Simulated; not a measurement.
Ge (diamond structure): (110) film, 6 layers, monohydride, biaxial strain -4 %, cell Ge12H4. By PBE the gap is 0.75 eV, the top filled level lies 3.92 eV and the lowest empty one 3.17 eV under the vacuum level. No spin-orbit coupling.

Question: What changes when each H of the ending is replaced by F and the atoms relax?

Answer: F: gap 0.37 eV, levels 6.53 and 6.17 eV under vacuum.
